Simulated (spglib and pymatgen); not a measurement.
```yaml
crystal:
  lattice:
    - [-2.11977, 4.86029, 6.29821]
    - [2.11977, -4.86029, 6.29821]
    - [2.11977, 4.86029, -6.29821]
  atoms:
    - { symbol: Yb, position: [0.50000, 0.50000, 0.00000] }
    - { symbol: Yb, position: [0.17377, 0.17377, 0.00000] }
    - { symbol: Yb, position: [0.82623, 0.82623, 0.00000] }
    - { symbol: Ga, position: [0.08899, 0.37802, 0.71097] }
    - { symbol: Ga, position: [0.91101, 0.62198, 0.28903] }
    - { symbol: Ga, position: [0.66705, 0.37802, 0.28903] }
    - { symbol: Ga, position: [0.33295, 0.62198, 0.71097] }
    - { symbol: Ga, position: [0.80419, 0.16885, 0.63534] }
    - { symbol: Ga, position: [0.19581, 0.83115, 0.36466] }
    - { symbol: Ga, position: [0.53351, 0.16885, 0.36466] }
    - { symbol: Ga, position: [0.46649, 0.83115, 0.63534] }
    - { symbol: Ir, position: [0.00000, 0.50000, 0.50000] }
    - { symbol: Ir, position: [0.77826, 0.00000, 0.77826] }
    - { symbol: Ir, position: [0.22174, 0.00000, 0.22174] }
```

Problem. Compute the reciprocal basis b1, b2, b3 (a_i·b_j = 2π δ_ij).

Solution. rows in 1/Å:
```
0.0000  0.6464  0.4988
1.4820  0.0000  0.4988
1.4820  0.6464  0.0000
```

Zone volume 0.9557 Å⁻³.

Problem. How many irreducible k-points remain of a Γ-centred 10×10×10 mesh, with time reversal?

Solution. 171 of 1000.

The structure is the DFT-relaxed one (GGA, GGA+U or r2SCAN) of Materials Project entry mp-1105061. Worked out with spglib and pymatgen to 0.01 Å.
